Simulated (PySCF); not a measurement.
Gas-phase reaction: NH₃ + SiH₂Cl₂ = SiH₂ClNH₂ + HCl

Energies from PySCF (xtb for GFN2), thermal terms from the rigid-rotor harmonic-oscillator model, ideal gas at 1 bar. † marks an energy on the PBE0/def2-TZVP geometry and frequencies; other levels use their own. MP2 freezes the core. 6-31G* has spherical d functions here. All species are closed-shell singlets. B3LYP is the form with VWN-RPA correlation. SiH₂ClNH₂: computed as isolated molecules; such fragments, hydroxides, amides, oligomers or adducts are transient or little studied in the gas. MP2 isn't extrapolated to the basis-set limit.

| level | ΔH°(298 K), kJ |
|---|---|
| B3LYP/6-31G* | ? |
| GFN2-xTB | 23 |
| HF/6-31G* | 28 |
| MP2/def2-SVP† | ? |
| PBE/def2-SVP | 24 |
| PBE/def2-TZVP† | ? |
| LDA/def2-TZVP† | 21 |

Question: What belongs in the gaps?

Answer: 
- B3LYP/6-31G*, ΔH°(298 K), kJ: 25
- MP2/def2-SVP†, ΔH°(298 K), kJ: 22
- PBE/def2-TZVP†, ΔH°(298 K), kJ: 29
